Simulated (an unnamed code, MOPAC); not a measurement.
Complex: CH5NSe (SMILES C[Se]N) (first 8 atoms) with CH4 (SMILES C); geometry from B3LYP-D3(BJ)/def2-TZVP, rigid monomers moved along the line of their centres of mass till N3···H13 is 2.53 Å.
(charge 0, multiplicity 1):
```xyz
13

C     -1.515    -0.576    -0.869
Se    -1.016    -0.373     1.025
N      0.717    -1.039     1.047
H     -1.487    -1.624    -1.156
H     -2.534    -0.201    -0.962
H     -0.853     0.015    -1.499
H      0.741    -2.011     0.764
H      1.327    -0.496     0.448
C     -0.007    -0.071     4.321
H     -0.265     0.962     4.092
H      0.547    -0.108     5.259
H     -0.920    -0.658     4.415
H      0.602    -0.478     3.514
```

Interaction energies are E(AB) − E(A) − E(B) at the monomers' geometry in the complex; basis-set methods are counterpoise corrected.

Cores are frozen in the correlated methods. Filled d and f shells under p-block atoms count as core. The state that PM6 reach isn't checked.

Run with the unnamed code; MOPAC for PM6 (differences of heats of formation). Values without a source in brackets are computed.

Estimate the interaction energy that PM6 returns for this input.

4 kJ/mol
